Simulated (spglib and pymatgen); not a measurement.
Here is the system:

```yaml
crystal:
  lattice:
    - [1.64392, 0.94912, 8.86482]
    - [-1.64392, 0.94912, 8.86482]
    - [0.00000, -1.89824, 8.86482]
  atoms:
    - { symbol: Ta, position: [0.62216, 0.62216, 0.62216] }
    - { symbol: Ta, position: [0.37784, 0.37784, 0.37784] }
    - { symbol: C, position: [0.00000, 0.00000, 0.00000] }
    - { symbol: S, position: [0.77143, 0.77143, 0.77143] }
    - { symbol: S, position: [0.22857, 0.22857, 0.22857] }
```

Q: Determine the space group and list the independent atoms.

A: Trigonal, point group -3m, Pearson symbol hR5; the primitive cell holds 5 atoms. Sites, in one of the equivalent choices of origin:

Space group R-3m, hexagonal axes (No. 166); a = b = 3.2878 Å, c = 26.5945 Å, α = β = 90.00°, γ = 120.00°

```json
[
 {"atom": "Ta", "site": "6c", "symmetry": "3m", "x": "0.0000", "y": "0.0000", "z": "0.3778"},
 {"atom": "C", "site": "3a", "symmetry": "-3m", "x": "0.0000", "y": "0.0000", "z": "0.0000"},
 {"atom": "S", "site": "6c", "symmetry": "3m", "x": "0.0000", "y": "0.0000", "z": "0.2286"}
]
```

Structure: Materials Project mp-7814, relaxed with DFT. By spglib and pymatgen, symprec 0.01 Å.
